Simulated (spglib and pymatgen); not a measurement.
**NaTl: a form to analyse**

```cif
data_Na24Tl24
_chemical_formula_sum 'Na24 Tl24'
_space_group_name_H-M_alt 'Cmce'
_space_group_IT_number 64
_space_group_name_Hall '-C 2ac 2'
_cell_length_a 13.20860
_cell_length_b 13.87120
_cell_length_c 7.66829
_cell_angle_alpha 90.000
_cell_angle_beta 90.000
_cell_angle_gamma 90.000
loop_
_space_group_symop_operation_xyz
  'x, y, z'
  '-x, -y, -z'
  '-x+1/2, -y, z+1/2'
  'x+1/2, y, -z+1/2'
  'x, -y, -z'
  '-x, y, z'
  '-x+1/2, y, -z+1/2'
  'x+1/2, -y, z+1/2'
  'x+1/2, y+1/2, z'
  '-x+1/2, -y+1/2, -z'
  '-x, -y+1/2, z+1/2'
  'x, y+1/2, -z+1/2'
  'x+1/2, -y+1/2, -z'
  '-x+1/2, y+1/2, z'
  '-x, y+1/2, -z+1/2'
  'x, -y+1/2, z+1/2'
loop_
_atom_site_label
_atom_site_type_symbol
_atom_site_symmetry_multiplicity
_atom_site_Wyckoff_symbol
_atom_site_fract_x
_atom_site_fract_y
_atom_site_fract_z
_atom_site_occupancy
Na1 Na 8 e 0.25000 0.30822 0.25000 1
Na2 Na 8 d 0.15619 0.00000 0.00000 1
Na3 Na 8 f 0.00000 0.21088 0.06077 1
Tl1 Tl 16 g 0.36088 0.11125 0.11967 1
Tl2 Tl 8 f 0.00000 0.43266 0.20587 1
```

Problem. Compute the powder pattern for Cu Kα radiation (λ = 1.54184 Å).

Solution. Simulated powder pattern, Cu Kα, λ = 1.54184 Å (kinematic, ideal powder, no thermal factors, no anomalous dispersion; the 30 strongest lines at most, above 1 %, up to 2θ = 90°):

| 2θ (°) | d (Å) | I/Imax (%) | hkl |
|---|---|---|---|
| 12.76 | 6.936 | 39 | (020) |
| 13.41 | 6.604 | 15 | (200) |
| 14.81 | 5.983 | 100 | (111) |
| 17.24 | 5.144 | 15 | (021) |
| 18.55 | 4.783 | 12 | (220) |
| 21.90 | 4.058 | 40 | (221) |
| 24.18 | 3.681 | 17 | (311) |
| 25.02 | 3.559 | 11 | (112) |
| 25.69 | 3.468 | 30 | (040) |
| 29.87 | 2.992 | 16 | (222) |
| 30.36 | 2.944 | 21 | (331) |
| 31.38 | 2.850 | 33 | (241) |
| 31.61 | 2.831 | 45 | (312) |
| 32.21 | 2.779 | 90 | (421) |
| 35.06 | 2.559 | 25 | (151) |
| 36.38 | 2.469 | 30 | (113) |
| 36.66 | 2.452 | 58 | (332) |
| 37.50 | 2.398 | 34 | (023) |
| 37.61 | 2.391 | 19 | (440) |
| 39.47 | 2.283 | 21 | (441) |
| 40.18 | 2.244 | 13 | (351) |
| 40.77 | 2.213 | 18 | (061) |
| 41.00 | 2.201 | 13 | (600) |
| 55.42 | 1.658 | 13 | (404) |
| 56.28 | 1.635 | 12 | (372) |
| 60.29 | 1.535 | 13 | (480) |
| 60.88 | 1.522 | 12 | (463) |
| 61.44 | 1.509 | 11 | (713) |
| 62.05 | 1.496 | 12 | (444) |
| 64.71 | 1.440 | 13 | (315) |

The structure is the DFT-relaxed one (GGA, GGA+U or r2SCAN) of Materials Project entry mp-1192187. By spglib and pymatgen, symprec 0.01 Å.
